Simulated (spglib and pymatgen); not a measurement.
Space group Fm-3m (No. 225); a = 5.7981 Å, b = 5.7981 Å, c = 5.7981 Å, α = 90.00°, β = 90.00°, γ = 90.00°

| atom | site | symmetry | x | y | z |
|---|---|---|---|---|---|
| V | 8c | -43m | 0.2500 | 0.2500 | 0.2500 |
| V | 4b | m-3m | 0.5000 | 0.5000 | 0.5000 |
| Fe | 4a | m-3m | 0.0000 | 0.0000 | 0.0000 |

Expand the sites to the full conventional cell.

16 atoms, in fractional coordinates:

| atom | x | y | z |
|---|---|---|---|
| V | 0.2500 | 0.2500 | 0.2500 |
| V | 0.2500 | 0.2500 | 0.7500 |
| V | 0.2500 | 0.7500 | 0.2500 |
| V | 0.2500 | 0.7500 | 0.7500 |
| V | 0.7500 | 0.2500 | 0.2500 |
| V | 0.7500 | 0.2500 | 0.7500 |
| V | 0.7500 | 0.7500 | 0.2500 |
| V | 0.7500 | 0.7500 | 0.7500 |
| V | 0.0000 | 0.0000 | 0.5000 |
| V | 0.0000 | 0.5000 | 0.0000 |
| V | 0.5000 | 0.0000 | 0.0000 |
| V | 0.5000 | 0.5000 | 0.5000 |
| Fe | 0.0000 | 0.0000 | 0.0000 |
| Fe | 0.0000 | 0.5000 | 0.5000 |
| Fe | 0.5000 | 0.0000 | 0.5000 |
| Fe | 0.5000 | 0.5000 | 0.0000 |

Structure: Materials Project mp-1187697, relaxed with DFT. Analysis: spglib and pymatgen, 0.01 Å.
